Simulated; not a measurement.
**Quick settings and what they miss: PtF4 (P1, 10 atoms in the cell)**

Self-consistent single point.

```
CELL_PARAMETERS angstrom
      5.52466     0.00000     0.00000
     -2.37963     4.98590     0.00000
     -1.57251    -2.49295     4.77293
ATOMIC_POSITIONS crystal
  Pt 0.25593 0.75685 0.50418
  Pt 0.99575 0.00330 0.99597
  F  0.42626 0.19212 0.17874
  F  0.01835 0.24374 0.82637
  F  0.01988 0.29358 0.31900
  F  0.96091 0.69930 0.68363
  F  0.52410 0.76095 0.81499
  F  0.94308 0.70890 0.17429
  F  0.49653 0.76710 0.32561
  F  0.43558 0.16120 0.67220
```

Method of the run: LDA (PW92), PAW files made with PBE (plane waves).

Base settings: basis.ecutwfc = 420 eV; kpoints.mp_grid.grid = 5 5 5; hamiltonian.xc = lda; hamiltonian.pseudopotentials = {kind: paw} (the program's default PAW files); scf.occupations.method = fermi_dirac; scf.occupations.width = 0.05 eV.

Tight run (finer mesh or higher cutoff; not a proven limit): basis.ecutwfc: 420 eV → 590 eV; kpoints.mp_grid.grid: 5 5 5 → 7 7 7; scf.convergence.dr2_threshold: default (1e-07 eV) → 1e-09 eV. It gave gap on the k-point mesh 1.31 eV; pressure -4.09 GPa; largest force (vector length) 3.274 eV/Å.

Quick runs, as changes from the base:
- A: the base itself
- B: basis.ecutwfc: 420 eV → 210 eV; kpoints.mp_grid.grid: 5 5 5 → 2 2 2; kpoints.mp_grid.shift: default → 0.5 0.5 0.5
- C: kpoints.mp_grid.grid: 5 5 5 → 4 4 4; kpoints.mp_grid.shift: default → 0.5 0.5 0.5
- D: basis.ecutwfc: 420 eV → 295 eV; kpoints.mp_grid.grid: 5 5 5 → 4 4 4; scf.convergence.dr2_threshold: default (1e-07 eV) → 0.0001 eV

Gaps are read on each run's own mesh, which may miss the band edges.

The count of work is k-points × plane waves × bands × iterations; it is no time. 

Pressures in the table are the program's without its Pulay estimate, at a fixed set of plane waves; the tight run's value above holds the estimate.

The starting cell comes from a database of computed structures (which also holds hypothetical and non-ambient phases and stackings), without a prior relaxation at this level. Its lattice was rescaled by a random factor within 2.5 % of one. Spin-orbit coupling is off. In the base run, with a pressure of about -4 GPa the cell is away from its equilibrium volume at this level. In the base run, forces exceed 1 eV/Å.

```
run  energy less tight (meV/atom)  pressure less tight (GPa)  largest miss in a force vector (eV/Å)  gap on the mesh less tight (eV)  count of work / tight
---  ----------------------------  -------------------------  -------------------------------------  -------------------------------  ---------------------
A                             5.4                      -0.65                                  0.007                            0.001                   0.17
B                          6324.3                    -309.13                                  2.995                            0.343                 0.0043
C                             5.4                      -0.65                                  0.007                            0.022                  0.088
D                           503.7                     -39.56                                  0.197                           -0.021                  0.043
```

Among the runs at the tight run's level, the energy misses run from 5.4 to 6324.3 meV/atom.

Left out of this page: 2 runs of the series outside the window shown, repeating another row's setting, or not comparable.

Keys are those of the program.
